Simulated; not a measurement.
System: C₃H₈O, charge 0, singlet. C3H8O (SMILES CC(C)O).
B3LYP-D3(BJ)/def2-TZVP minimum from the program:
```xyz
12

O      0.0347     1.3712    -0.1556
C     -0.0020     0.0373     0.3642
H      0.8765     1.7719     0.0865
H      0.0091     0.0792     1.4623
C     -1.3197    -0.5631    -0.0881
C      1.1999    -0.7688    -0.1098
H     -1.3550    -0.6146    -1.1781
H      1.2108    -0.8247    -1.2002
H     -2.1540     0.0500     0.2534
H      2.1353    -0.3089     0.2197
H     -1.4404    -1.5708     0.3127
H      1.1710    -1.7843     0.2909
```

Total energies in cc-pVDZ, 26 correlated electrons, 4 frozen orbitals. UHF or UKS for unpaired electrons; spin-orbit terms are left out. Correlated methods leave the cores frozen. No relativity.

```tsv
method	program	energy (Eh)	minus CCSDT(Q) (mEh)
HF	unnamed code	-193.13440	695.22
MP2	unnamed code	-193.75972	69.90
CCSD	unnamed code	-193.80979	19.83
CCSD(T)	unnamed code	-193.82752	2.10
CCSDT(Q)	unnamed code	-193.82962	0.00
```

Rough core times of the program's runs on a shared machine: CCSD(T) under 20 s, CCSDT(Q) 40 min.
